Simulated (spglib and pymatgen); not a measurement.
```
CELL_PARAMETERS angstrom
     -1.99412     3.96547     5.16282
      1.99412    -3.96547     5.16282
      1.99412     3.96547    -5.16282
ATOMIC_POSITIONS crystal
  K  0.29353 0.79353 0.50000
  K  0.70647 0.20647 0.50000
  Te 0.77845 0.50000 0.27845
  Te 0.22155 0.50000 0.72155
  Pt 0.00000 0.00000 0.00000
```

Convert this structure to an XYZ file.


```xyz
5
Lattice="-1.9941 3.9655 5.1628 1.9941 -3.9655 5.1628 1.9941 3.9655 -5.1628" Properties=species:S:1:pos:R:3 pbc="T T T"
K      1.9941     0.0000     3.0309
K      0.0000     3.9655     2.1319
Te     0.0000     2.2084     5.1628
Te     1.9941     1.7571     0.0000
Pt     0.0000     0.0000     0.0000
```

Structure: Materials Project mp-8623, relaxed with DFT. By spglib and pymatgen, symprec 0.01 Å.
